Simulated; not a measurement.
A user runs the unnamed code on KLaSe2 (Pna2_1, 16 atoms in the cell) and asks whether the run is sound. The aim is a self-consistent single point with DFT, revPBE, plane waves, default PAW files made with PBE.

Cell that was meant: a = 8.3764 Å, b = 9.8922 Å, c = 7.9770 Å, α = 90.00°, β = 90.00°, γ = 90.00°.

Part of the input:

Input for the unnamed code:
```yaml
    - { symbol: Se, position_ang: [4.98393063, 8.50729802, 3.15093120] }
    - { symbol: Se, position_ang: [3.39242337, 1.38490898, 7.13945169] }
basis:
  ecutwfc: 12.5 Ry
kpoints:
  mp_grid: { grid: [3, 3, 3] }
hamiltonian:
```

Output (repeated stretches shortened):

```
   [... lines left out ...]
PAW frozen core: Se, regenerated for the run's functional, and the local potential with it
Initial density: superposition of atomic densities (neutral atoms: chi_scale 0, normalization atom), corrected by the library's trained network
Initial wavefunctions: pseudopotential atomic-orbital guess
Eigensolver: davidson
Functional: x = revpbe(κ = 1.245, μ = 0.2195149727645171), c = pbe(β = 0.06672455060314922)
SCF iter   1: F=—  HF=-74938.089646 eV  |F-HF|=—  |Δ(HF+E_count)|=         —  Δρ=2.65e-2  dr2=2.05e0  ethr=1.77e-3  ⟨swp⟩=6.9  Hψ=3572  notcnv=0
all-band conjugate gradients solve this SCF's bands
preconditioner: auto → Resta (q_TF=auto, 2.250 Å⁻¹)
   [... lines left out ...]
SCF iter   7: F=—  HF=-74923.584759 eV  |F-HF|=—  |Δ(HF+E_count)|=   1.04e-4  S|Δr|=    0.00e0  Δρ=2.17e-5  dr2=2.24e-6  ethr=5.18e-9  ⟨swp⟩=2.9  Hψ=2014  notcnv=0  defer=111
SCF iter   8: F=—  HF=-74923.584767 eV  |F-HF|=—  |Δ(HF+E_count)|=   7.57e-6  S|Δr|=    0.00e0  Δρ=5.06e-6  dr2=2.05e-7  ethr=1.08e-9  ⟨swp⟩=2.0  Hψ=1369  notcnv=0  defer=111
SCF iter   9: F=-74923.584768 eV  HF=-74923.584768 eV  |F-HF|=3.03e-8  |Δ(HF+E_count)|=   8.62e-7  S|Δr|=    0.00e0  Δρ=2.14e-6  dr2=4.95e-8  ethr=4.81e-11  ⟨swp⟩=11.6  Hψ=3677  notcnv=0
SCF 1 converged in 9 iterations: F = -74923.584768 eV  dr2 = 4.95e-8
Stability not checked (fill_not_monotonic)
Free energy (F): -74923.584768 eV
Internal energy: -74923.584768 eV  (E = F + TS)
E sigma→0 (E₀):  -74923.584768 eV
Fermi energy:    4.926740 eV
--- Forces (eV/Å), atoms counted from 1 ---
  atom   1  K     -0.01299459    -0.05978098     0.00721539
  atom   2  K      0.01299459     0.05978098     0.00721539
  atom   3  K     -0.01299459     0.05978098     0.00721539
  atom   4  K      0.01299459    -0.05978098     0.00721539
   [... lines left out ...]
  atom  16  Se    -0.13366477     0.23958589     0.14296684
--- Stress (GPa, compression-positive) ---
        1.647018       0.000000       0.000000
        0.000000       1.972866       0.000000
        0.000000       0.000000       0.869617
  P = ⅓ Tr σ = 1.4965 GPa (14.965 kbar)
  The stress holds the Pulay correction. Without it, at fixed plane waves, as pw.x and ABINIT print it: P = -66.0333 GPa
```

Question: Is this run sound? If not, what is wrong?

Answer: The run is not sound. The fault is a basis or grid far too coarse for these potentials. Far below the cutoff that the potentials were made for, the basis cannot represent the orbitals near the nuclei, and energies, forces and above all the stress go wrong. To fix it, restore the cutoff that the potentials need and check convergence. The run converged in 9 iterations without an error; against the sound input the free energy rises by 5.02 eV/atom, the pressure goes from 1.93 to 1.50 GPa, the largest force goes from 0.417 to 0.433 eV/Å and the gap on the mesh goes from 2.881 to 3.168 eV. At a fixed set of plane waves, without the program's Pulay estimate, the pressure is -66.03 GPa against 1.93 GPa.

An input that runs soundly differs in these lines (not the only fix; some lines may just follow from the change or write a value another way):
```diff
-  ecutwfc: 12.5 Ry
+  ecutwfc: 30.9 Ry
```

With that input, the run converged in 8 iterations: free energy E − TS (on the zero of these files) -75003.9784 eV; top of the valence band (on the code's own zero) 3.36 eV; gap on the k-point mesh 2.88 eV; pressure 1.93 GPa; largest force (vector length) 0.417 eV/Å (DFT, revPBE, plane waves, default PAW files made with PBE).

On the sound input: the starting cell was generated: these elements placed on a structure prototype, without a prior relaxation; it need not be a known phase or ordering of this composition. The unnamed code's pressure includes its estimate of the finite-basis (Pulay) stress.
